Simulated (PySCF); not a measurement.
Gas-phase reaction: 6 Cl + C3H3 (propargyl) → 3 CHCl2

Computed with PySCF (xtb for GFN2) and rigid-rotor harmonic-oscillator thermochemistry at 1 bar. † marks an energy on the PBE0/def2-TZVP geometry and frequencies; other levels use their own. 6-31G* has spherical d functions here. Open shells (unrestricted): Cl (multiplicity 2, electronic degeneracy 6), C3H3 (propargyl) (multiplicity 2), CHCl2 (multiplicity 2). GFN2 has no spin-polarisation term. Spin-orbit splitting is ignored; it lowers the true energy and changes the entropy of Cl. CHCl2: computed as isolated molecules; such fragments, hydroxides, amides, oligomers or adducts are transient or little studied in the gas. The harmonic model lacks anharmonicity and excited electronic states, which grow with temperature; levels with a mode under 35 cm⁻¹ are left out. Warning, spin contamination: C3H3 (propargyl) (HF/6-31G*).

ΔH° and ΔS° at 298 K: GFN2-xTB -835 kJ, -421 J/K; HF/6-31G* -343 kJ, -426 J/K; M06-2X/def2-TZVP† -837 kJ, -418 J/K; PBE/def2-SVP -907 kJ, -418 J/K; PBE/def2-TZVP† -931 kJ, -418 J/K; PBE0/def2-QZVP† -883 kJ, -418 J/K.

Q: With the heat capacities included, give log10 K (1 bar) at 500, 600, 800, 1600, 1800 K from GFN2-xTB, HF/6-31G*, M06-2X/def2-TZVP†, PBE/def2-SVP, PBE/def2-TZVP†, PBE0/def2-QZVP†.

A: 
```json
[
 {"T (K)": "500", "GFN2-xTB": "65.1", "HF/6-31G*": "13.4", "M06-2X/def2-TZVP†": "65.5", "PBE/def2-SVP": "72.8", "PBE/def2-TZVP†": "75.2", "PBE0/def2-QZVP†": "70.2"},
 {"T (K)": "600", "GFN2-xTB": "50.5", "HF/6-31G*": "7.3", "M06-2X/def2-TZVP†": "50.8", "PBE/def2-SVP": "56.9", "PBE/def2-TZVP†": "58.9", "PBE0/def2-QZVP†": "54.8"},
 {"T (K)": "800", "GFN2-xTB": "32.1", "HF/6-31G*": "-0.4", "M06-2X/def2-TZVP†": "32.4", "PBE/def2-SVP": "37.0", "PBE/def2-TZVP†": "38.5", "PBE0/def2-QZVP†": "35.4"},
 {"T (K)": "1600", "GFN2-xTB": "4.6", "HF/6-31G*": "-12.1", "M06-2X/def2-TZVP†": "4.7", "PBE/def2-SVP": "7.0", "PBE/def2-TZVP†": "7.7", "PBE0/def2-QZVP†": "6.2"},
 {"T (K)": "1800", "GFN2-xTB": "1.5", "HF/6-31G*": "-13.4", "M06-2X/def2-TZVP†": "1.6", "PBE/def2-SVP": "3.7", "PBE/def2-TZVP†": "4.3", "PBE0/def2-QZVP†": "2.9"}
]
```
